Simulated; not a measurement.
# Stack of H-CC-H chair under graphene, shifted by a third of the diagonal in a perpendicular field, part 3 of 3

What dipole does a perpendicular field induce in the stack of H-CC-H chair under graphene, shifted by a third of the diagonal? A positive field points along +c.

Plane-wave DFT, PBE-D3(BJ), built-in PAW.

So far. Step 6 (Single point, field 0.5 V/Å): The dipole is 0.0855 e·Å, 0.0816 e·Å from its value without field. Step 7 (Atoms held, field -0.3 V/Å): The dipole is -0.0515 e·Å, -0.0554 e·Å from its value without field.

### Step 8. Response, atoms held

This step: plane-wave DFT, PBE-D3(BJ), built-in PAW; response to a field along the normal, atoms held.

The dipoles give the slope, and the difference of two potentials shows where the field is screened.

This step gave:

| Property | Result |
| --- | --- |
| equivalent conductor thickness p/(ε₀AE) | 6.070 Å |
| distance between the outer atoms | 5.362 Å |

The dipole of the cell by applied field:

| applied field (V/Å) | dipole of the cell (e·Å) |
| --- | --- |
| -0.300 | -0.0515 |
| -0.100 | -0.0147 |
| 0.000 | 0.00391 |
| 0.100 | 0.0214 |
| 0.500 | 0.0855 |

Local field over the applied field, running mean. From the potentials at -0.1 and 0.1 V/Å; running mean over 2.5 Å. The local field over applied field by z:

z (Å), local field over applied field and a bar from the least value:
```
      4.5      1.000 ##############################
      5.0      0.999 ##############################
      5.5      0.998 ##############################
      6.0      0.993 ##############################
      6.5      0.979 #############################
      7.0      0.943 ############################
      7.5      0.857 #########################
      8.0      0.711 ####################
      8.5      0.555 ###############
      9.0      0.402 ##########
      9.5      0.243 #####
     10.0      0.140 #
     10.5      0.102 
     11.0      0.105 
     11.5      0.137 #
     12.0      0.194 ###
     12.5      0.219 ####
     13.0      0.224 ####
     13.5      0.201 ###
     14.0      0.182 ###
     14.5      0.238 #####
     15.0      0.371 #########
     15.5      0.541 ###############
     16.0      0.720 #####################
     16.5      0.873 ##########################
     17.0      0.955 ############################
     17.5      0.986 ##############################
     18.0      0.996 ##############################
     18.5      0.999 ##############################
     19.0      1.000 ##############################
```

The induced electron density oscillates, so the rows of the table below give means over windows of 0.5 Å about each position, cut where the curve ends. Its maxima inside the range that stand out by 2 % of the span (Å: e/Å³ per V/Å): 8.76: 0.00394, 10.07: 0.00362, 11.10: 3.0e-4, 13.43: 0.00191, 14.46: 7.5e-4. Its minima: 9.64: -0.00125, 10.66: -0.00110, 11.83: -0.00199, 14.02: -4.8e-4, 15.19: -0.00441.

Electrons, planar mean, per unit field. Induced electron density against z; means over each step:

z (Å), induced electron density (e/Å³ per V/Å) and a bar from the least value:
```
      4.5    0.00000 ################
      5.0    0.00000 ################
      5.5    0.00001 ################
      6.0    0.00003 ################
      6.5    0.00010 ################
      7.0    0.00029 #################
      7.5    0.00078 ###################
      8.0    0.00192 ########################
      8.5    0.00348 ##############################
      9.0    0.00254 ##########################
      9.5   -0.00067 #############
     10.0    0.00205 ########################
     10.5    0.00004 ################
     11.0   -0.00003 ###############
     11.5   -0.00087 ############
     12.0   -0.00180 ########
     12.5   -0.00060 #############
     13.0    0.00098 ####################
     13.5    0.00164 ######################
     14.0   -0.00001 ################
     14.5    0.00007 ################
     15.0   -0.00336 ##
     15.5   -0.00378 
     16.0   -0.00186 ########
     16.5   -0.00066 #############
     17.0   -0.00020 ###############
     17.5   -0.00005 ###############
     18.0   -0.00001 ################
     18.5    0.00000 ################
     19.0    0.00000 ################
```

By hand: between -0.1 and 0.1 V/Å the dipole changes by 0.03609 e·Å, a slope of 0.1805 e·Å²/V. A perfect conductor of thickness t has p = ε₀AEt, so t = 180.95 × 0.1805 / 5.380 = 6.07 Å (e/ε₀ = 180.95 V·Å, A in Å²).

The induced dipole is that of a conductor 6.07 Å thick.

### Step 9. Varying the input

This step: plane-wave DFT, PBE-D3(BJ), built-in PAW.

A run with a changed input: it repeats the earlier run at 0.1 V/Å with efield.dipole_correction from true to false.

Contents of input.yaml:

```yaml
crystal:
  lattice:
    - [2.4924491944, 0.0, 0.0]
    - [-1.2462245972, 2.15852432, 0.0]
    - [0.0, 0.0, 23.3622572576]
  atoms:
    - { symbol: H, position: [0.6666666667, 0.3333333333, 0.3852367475] }
    - { symbol: C, position: [0.6666666667, 0.3333333333, 0.4327097993] }
    - { symbol: C, position: [0.3333333333, 0.6666666667, 0.4525677562] }
    - { symbol: H, position: [0.3333333333, 0.6666666667, 0.4999672377] }
    - { symbol: C, position: [0.0, 0.0, 0.6147617806] }
    - { symbol: C, position: [0.6666666667, 0.3333333333, 0.6147632525] }
kpoints:
  mp_grid: { grid: [24, 24, 1] }
  band_path:
    path: [[0, 0, 0], [0.5, 0, 0], [0.33333333, 0.33333333, 0], [0, 0, 0]]
    npoints: 16
hamiltonian:
  xc: pbe
  dispersion: d3bj
scf:
  occupations: { method: fermi_dirac, width: 0.02585 }
  convergence: { dr2_threshold: 1.0e-10 }
efield:
  axis: 3
  dipole_correction: false
  ramp_position: 0.97
  ramp_width: 0.06
  amplitude: 0.1
output:
  write_potential: true
  write_density: true
  volumetric_format: npy
```

Launch:

```bash
$ dft run input.yaml --threads 2 --pin off --max-ram 3072MiB --backend cpu --events-out ev --progress --plain --runs-dir out
```

Numbers of over 12 decimals in the logs are rounded to 6 here.

What it wrote:

```text
[...]
Crystal: 6 atoms, lattice volume = 125.689 Å³
Basis set: ecut = 420 eV, 2389 PW (Γ)
Bands: 15, of which v1, the nominal top of the filled ones, is band 9 counted from 1 (8 counted from 0)
Symmetry: 6 space group operations
[...]
k-points: 61 of 576 (time reversal used)
[...]
SCF iter   1: F=—  HF=-1036.426438 eV  |F-HF|=—  |Δ(HF+E_count)|=         —  Δρ=3.09e-3  dr2=6.66e-2  ethr=1.77e-3  p=-0.027 e·Å  V_vac-E_F(+/−)=4.81/2.66 eV  ⟨swp⟩=7.2  Hψ=6152  notcnv=0  defer=3
[...]
SCF iter  12: F=-1036.402618 eV  HF=-1036.402618 eV  |F-HF|=1.39e-11  |Δ(HF+E_count)|=  9.78e-11  Δρ=6.64e-8  dr2=4.50e-12  ethr=1.00e-12  p=0.028 e·Å  V_vac-E_F(+/−)=5.30/3.38 eV  ⟨swp⟩=11.6  Hψ=3420  notcnv=0
SCF 1 converged in 12 iterations: F = -1036.402618 eV  dr2 = 4.50e-12
[...]
SCF converged after 12 iterations
Free energy (F): -1036.402618 eV
[...]
Internal energy: -1036.402368 eV  (E = F + TS)
E sigma→0 (E₀):  -1036.402493 eV
Entropy (-TS):   -0.000250 eV (-0.042 meV/atom)
Fermi energy:    -1.000633 eV
Dipole field:    D = 0.040127 V/Å  (p = 0.027872 e·Å, saw-weighted)
Work function:   not extracted (applied field tilts the vacuum); planar V_es + V_field profile in the machine report
[...]
--- Band table (eV; the first three rows and the last of 61) ---
  k-point 0: bands = [... 5 lower, -4.0439, -4.0439, -1.1779, -1.1779, 2.0831, 2.8489, 3.2016, 4.0427, ... 2 higher]
  k-point 1: bands = [... 5 lower, -4.2118, -4.1304, -1.3890, -1.2685, 2.1365, 2.9026, 3.2541, 4.0969, ... 2 higher]
  k-point 2: bands = [... 5 lower, -4.3718, -4.2509, -1.9724, -1.5193, 2.2947, 3.0628, 3.4109, 4.2575, ... 2 higher]
  k-point 60: bands = [... 5 lower, -8.8556, -5.4522, -5.4471, -1.0020, -0.9994, 6.7488, 8.2335, 8.9187, ... 2 higher]
```

It took 28 s on 2 threads of Arm Neoverse N1, shared host; peak memory 0.39 GiB; 46 s of CPU time.

| quantity | this run | earlier run | difference |
| --- | --- | --- | --- |
| dipole along the normal (e·Å) | 0.02787 | 0.02138 | 0.0065 |

With the dipole correction off, the periodic images add a field of their own to the typed one.

It moves by +0.00649 e·Å.

These numbers are not those of the isolated slab.

### Step 10. The same run with other settings

Another changed input: it repeats the earlier run at 0.1 V/Å with kpoints.mp_grid.grid from [24, 24, 1] to [12, 12, 1] and basis.ecutwfc to 600 eV.

input.yaml, as its differences from that of step 9:

```diff
@@ -13,3 +13,3 @@
 kpoints:
-  mp_grid: { grid: [24, 24, 1] }
+  mp_grid: { grid: [12, 12, 1] }
   band_path:
@@ -25,3 +25,3 @@
   axis: 3
-  dipole_correction: false
+  dipole_correction: true
   ramp_position: 0.97
@@ -33 +33,3 @@
   volumetric_format: npy
+basis:
+  ecutwfc: "600 eV"
```

What it wrote:

```text
[...]
Crystal: 6 atoms, lattice volume = 125.689 Å³
Basis set: ecut = 600 eV, 4077 PW (Γ)
Bands: 15, of which v1, the nominal top of the filled ones, is band 9 counted from 1 (8 counted from 0)
Symmetry: 6 space group operations
[...]
k-points: 19 of 144 (time reversal used)
[...]
SCF iter   1: F=—  HF=-1039.184124 eV  |F-HF|=—  |Δ(HF+E_count)|=         —  Δρ=7.75e-2  dr2=7.76e0  ethr=3.10e-3  p=0.022 e·Å  D=3.13e-2 V/Å  ΔV_dip=-0.73 eV  dr2_dipole=1.44e-6  V_vac-E_F(+/−)=8.77/7.47 eV  ⟨swp⟩=7.9  Hψ=1988  notcnv=0
[...]
SCF iter  15: F=-1036.414093 eV  HF=-1036.414093 eV  |F-HF|=9.78e-12  |Δ(HF+E_count)|=  1.63e-10  Δρ=1.94e-7  dr2=7.41e-11  ethr=1.00e-12  p=0.021 e·Å  D=3.06e-2 V/Å  ΔV_dip=-0.71 eV  dr2_dipole=1.02e-11  V_vac-E_F(+/−)=5.03/3.71 eV  ⟨swp⟩=11.3  Hψ=1951  notcnv=0
SCF 1 converged in 15 iterations: F = -1036.414093 eV  dr2 = 7.41e-11
[...]
SCF converged after 15 iterations
Free energy (F): -1036.414093 eV
[...]
Internal energy: -1036.413071 eV  (E = F + TS)
E sigma→0 (E₀):  -1036.413582 eV
Entropy (-TS):   -0.001022 eV (-0.170 meV/atom)
Fermi energy:    -1.036756 eV
Dipole field:    D = 0.030572 V/Å  (p = 0.021235 e·Å, saw-weighted, corrected)
Work function:   not extracted (applied field tilts the vacuum); planar V_es + V_field profile in the machine report
[...]
--- Band table (eV; the first three rows and the last of 19) ---
  k-point 0: bands = [... 5 lower, -4.0803, -4.0803, -1.1678, -1.1678, 2.1427, 2.8527, 3.3282, 4.0298, ... 2 higher]
  k-point 1: bands = [... 5 lower, -4.4077, -4.2384, -1.9610, -1.5085, 2.3549, 3.0602, 3.5453, 4.2416, ... 2 higher]
  k-point 2: bands = [... 5 lower, -5.1760, -4.1289, -3.7427, -2.2960, 2.9740, 3.6663, 4.1906, 4.8441, ... 2 higher]
  k-point 18: bands = [... 5 lower, -8.8437, -5.4436, -5.4306, -1.0382, -1.0359, 6.7600, 8.2243, 8.9365, ... 2 higher]
```

Wall time 22 s (2 threads); peak memory 0.35 GiB; 33 s of CPU time.

| quantity | this run | earlier run | difference |
| --- | --- | --- | --- |
| dipole along the normal (e·Å) | 0.02124 | 0.02138 | -1.5e-4 |

It moves by -0.00015 e·Å.

The change shows in the results, which are not taken further.

### Step 11. What came out

```yaml
gap_without_field: none
work_function_upper_face: 4.36 eV
step_between_the_vacuum_levels: -0.131 eV
equivalent_conductor_thickness_atoms_held: 6.07 Å
```

The induced dipole equals that of a perfect conductor 6.07 Å thick, while the outer atoms lie 5.36 Å apart. The two faces differ: the vacuum level above lies 0.13 eV lower than the one below. There is no gap over 0.03 eV, with or without the field.

[Logs are printed without paths, hosts, clocks, repeated set-up lines and the standing remarks that a program may print on its own settings, such as how far it seeks lower states.]

[Hosts, paths, dates, database ids (printed as entryN), source tags and the programs' standing remarks are cut or masked in the printed files.]

[Maps of the electrostatic potential energy from the program leave out the sawtooth potential of an applied field or a dipole correction, so their vacuum need not be flat; planar profiles and work functions include it.]
